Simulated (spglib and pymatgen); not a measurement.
**Ho2Mn2O7: one structure**

Ho2Mn2O7: cubic, a = 9.8649 Å, b = 9.8649 Å, c = 9.8649 Å, α = 90.00°, β = 90.00°, γ = 90.00°.

Task: Compute d for (-1 -1 3) and (-1 3 -2) and their interplanar angle.

Result: d(-1 -1 3) = 2.974 Å, d(-1 3 -2) = 2.637 Å, angle between normals 130.1°; both lie in the zone [-7 -5 -4].

Task: Give the spacings of the planes (323) and (233) and the angle between them.

Result: d(323) = 2.103 Å, d(233) = 2.103 Å, angle between normals 17.3°; both lie in the zone [-3 -3 5].

Task: Compute d for (3 -1 3) and (332) and their interplanar angle.

Result: d(3 -1 3) = 2.263 Å, d(332) = 2.103 Å, angle between normals 54.1°; both lie in the zone [-11 3 12].

Structure: Materials Project mp-754918, relaxed with DFT. Worked out with spglib and pymatgen to 0.01 Å.
